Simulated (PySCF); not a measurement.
Gas-phase reaction: 4 CH₃SiCl₃ ⇌ 3 SiCl₄ + vinylsilane + H₂ + 2 CH₂

Energies from PySCF (xtb for GFN2), thermal terms from the rigid-rotor harmonic-oscillator model, ideal gas at 1 bar. † marks an energy on the PBE0/def2-TZVP geometry and frequencies; other levels use their own. MP2 freezes the core. 6-31G* has spherical d functions here. Open shells (unrestricted): CH₂ (multiplicity 3); the rest are closed-shell singlets. GFN2 has no spin-polarisation term. B3LYP is the form with VWN-RPA correlation. MP2 isn't extrapolated to the basis-set limit; its ΔH°(298 K) is 1144.7 kJ in def2-SVP and 1189.9 kJ in def2-TZVPP. The harmonic model lacks anharmonicity and excited electronic states, which grow with temperature; levels with a mode under 35 cm⁻¹ are left out. Internal rotation in CH₃SiCl₃, vinylsilane is treated as a harmonic vibration of one conformer, which makes the entropy rough.

```json
[
 {"level": "B3LYP/6-31G*", "ΔE electronic, kJ": "1248", "ΔH°(298 K), kJ": "1166", "ΔS°(298 K), J/K": "404", "ΔG°(1800 K), kJ": "431"},
 {"level": "GFN2-xTB", "ΔE electronic, kJ": "1420", "ΔH°(298 K), kJ": "1330", "ΔS°(298 K), J/K": "391", "ΔG°(1800 K), kJ": "608"},
 {"level": "HF/6-31G*", "ΔE electronic, kJ": "992", "ΔH°(298 K), kJ": "906", "ΔS°(298 K), J/K": "407", "ΔG°(1800 K), kJ": "162"},
 {"level": "HF/def2-TZVP†", "ΔE electronic, kJ": "951", "ΔH°(298 K), kJ": "872", "ΔS°(298 K), J/K": "404", "ΔG°(1800 K), kJ": "140"},
 {"level": "MP2/def2-TZVPP†", "ΔE electronic, kJ": "1269", "ΔH°(298 K), kJ": "1190", "ΔS°(298 K), J/K": "404", "ΔG°(1800 K), kJ": "458"},
 {"level": "PBE/def2-SVP", "ΔE electronic, kJ": "1264", "ΔH°(298 K), kJ": "1187", "ΔS°(298 K), J/K": "403", "ΔG°(1800 K), kJ": "460"},
 {"level": "PBE/def2-TZVP†", "ΔE electronic, kJ": "1250", "ΔH°(298 K), kJ": "1171", "ΔS°(298 K), J/K": "404", "ΔG°(1800 K), kJ": "439"},
 {"level": "PBE0/def2-TZVP", "ΔE electronic, kJ": "1253", "ΔH°(298 K), kJ": "1174", "ΔS°(298 K), J/K": "404", "ΔG°(1800 K), kJ": "443"},
 {"level": "LDA/def2-TZVP†", "ΔE electronic, kJ": "1427", "ΔH°(298 K), kJ": "1349", "ΔS°(298 K), J/K": "404", "ΔG°(1800 K), kJ": "617"}
]
```
ΔH° is lowest at HF/def2-TZVP† and highest at LDA/def2-TZVP†. No reference value is set beside these.
